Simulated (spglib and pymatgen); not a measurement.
## AlTlCl4: one structure

```yaml
crystal:
  lattice:
    - [10.80468, 0.00000, 0.00000]
    - [0.00000, 7.03114, 0.00000]
    - [0.00000, 0.00000, 9.30740]
  atoms:
    - { symbol: Al, position: [0.43534, 0.25000, 0.31392] }
    - { symbol: Al, position: [0.56466, 0.75000, 0.68608] }
    - { symbol: Al, position: [0.06466, 0.75000, 0.81392] }
    - { symbol: Al, position: [0.93534, 0.25000, 0.18608] }
    - { symbol: Tl, position: [0.68821, 0.75000, 0.18933] }
    - { symbol: Tl, position: [0.31179, 0.25000, 0.81067] }
    - { symbol: Tl, position: [0.81179, 0.25000, 0.68933] }
    - { symbol: Tl, position: [0.18821, 0.75000, 0.31067] }
    - { symbol: Cl, position: [0.42560, 0.49714, 0.17878] }
    - { symbol: Cl, position: [0.57440, 0.50286, 0.82122] }
    - { symbol: Cl, position: [0.07440, 0.50286, 0.67878] }
    - { symbol: Cl, position: [0.92560, 0.49714, 0.32122] }
    - { symbol: Cl, position: [0.92560, 0.00286, 0.32122] }
    - { symbol: Cl, position: [0.07440, 0.99714, 0.67878] }
    - { symbol: Cl, position: [0.57440, 0.99714, 0.82122] }
    - { symbol: Cl, position: [0.42560, 0.00286, 0.17878] }
    - { symbol: Cl, position: [0.27833, 0.25000, 0.45363] }
    - { symbol: Cl, position: [0.72167, 0.75000, 0.54637] }
    - { symbol: Cl, position: [0.22167, 0.75000, 0.95363] }
    - { symbol: Cl, position: [0.77833, 0.25000, 0.04637] }
    - { symbol: Cl, position: [0.89281, 0.75000, 0.92692] }
    - { symbol: Cl, position: [0.10719, 0.25000, 0.07308] }
    - { symbol: Cl, position: [0.60719, 0.25000, 0.42692] }
    - { symbol: Cl, position: [0.39281, 0.75000, 0.57308] }
```

Problem. Give it as an XYZ file.

Solution. 
```xyz
24
Lattice="10.8047 0.0000 0.0000 0.0000 7.0311 0.0000 0.0000 0.0000 9.3074" Properties=species:S:1:pos:R:3 pbc="T T T"
Al     4.7037     1.7578     2.9218
Al     6.1010     5.2734     6.3856
Al     0.6986     5.2734     7.5755
Al    10.1060     1.7578     1.7319
Tl     7.4359     5.2734     1.7622
Tl     3.3688     1.7578     7.5452
Tl     8.7711     1.7578     6.4159
Tl     2.0335     5.2734     2.8915
Cl     4.5985     3.4955     1.6640
Cl     6.2062     3.5357     7.6434
Cl     0.8039     3.5357     6.3177
Cl    10.0008     3.4955     2.9897
Cl    10.0008     0.0201     2.9897
Cl     0.8039     7.0110     6.3177
Cl     6.2062     7.0110     7.6434
Cl     4.5985     0.0201     1.6640
Cl     3.0073     1.7578     4.2221
Cl     7.7974     5.2734     5.0853
Cl     2.3951     5.2734     8.8758
Cl     8.4096     1.7578     0.4316
Cl     9.6465     5.2734     8.6272
Cl     1.1582     1.7578     0.6802
Cl     6.5605     1.7578     3.9735
Cl     4.2442     5.2734     5.3339
```

Structure: Materials Project mp-567716, relaxed with DFT. By spglib and pymatgen, symprec 0.01 Å.
